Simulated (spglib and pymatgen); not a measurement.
**Tb(SiOs)$_{2}$ in I4/mmm**

Space group I4/mmm (No. 139); a = 4.1743 Å, b = 4.1743 Å, c = 9.6106 Å, α = 90.00°, β = 90.00°, γ = 90.00°

| atom | site | symmetry | x | y | z |
|---|---|---|---|---|---|
| Tb | 2a | 4/mmm | 0.0000 | 0.0000 | 0.0000 |
| Si | 4e | 4mm | 0.0000 | 0.0000 | 0.3699 |
| Os | 4d | -4m2 | 0.0000 | 0.5000 | 0.2500 |

What layers does a cut along (101) meet, and what is the surface unit cell?

Surface mesh 4.174 Å × 5.639 Å, angle 111.7°, area 21.87 Å². The stacking repeats (up to a lateral shift) every 3.829 Å. Layers (atoms within 0.1 Å grouped), per mesh:

```tsv
layer	height (Å)	atoms	gap to next (Å)
1	0.00	Si	0.46
2	0.46	Os	0.96
3	1.42	Tb	0.96
4	2.37	Os	0.46
5	2.83	Si	1.00
```

Structure: Materials Project mp-5429, relaxed with DFT. Analysis: spglib and pymatgen, 0.01 Å.
